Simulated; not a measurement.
```
ScAl3
1.0
    0.00000     3.30210     3.30210
    3.30210     0.00000     3.30210
    3.30210     3.30210     0.00000
Sc Al
1 3
Cartesian
  0.00000   0.00000   0.00000
  3.30210   3.30210   3.30210
  1.65105   1.65105   1.65105
  4.95316   4.95316   4.95316
```

Problem. Compute the reciprocal basis b1, b2, b3 (a_i·b_j = 2π δ_ij).

Solution. rows in 1/Å:
```
-0.9514   0.9514   0.9514
 0.9514  -0.9514   0.9514
 0.9514   0.9514  -0.9514
```

Zone volume 3.445 Å⁻³.

Problem. Reduce the Γ-centred 6×6×6 Monkhorst–Pack mesh by symmetry and time reversal: how many points are left?

Solution. 16 of 216.

Problem. Which high-symmetry points and path would a band plot use?

Solution. One answer among several that fit: the path of Hinuma et al. (seekpath, lattice type cF2): Γ–X, X–U, K–Γ, Γ–L, L–W, W–X.

```
point      k1      k2      k3
-----  ------  ------  ------
Γ      0.0000  0.0000  0.0000
X      0.5000  0.0000  0.5000
U      0.6250  0.2500  0.6250
K      0.3750  0.3750  0.7500
L      0.5000  0.5000  0.5000
W      0.5000  0.2500  0.7500
```

The structure was relaxed: PBE, not spin-polarised, no dispersion term. These elements were put into this structure type; it need not be a real phase. Analysis: spglib and pymatgen, 0.01 Å.
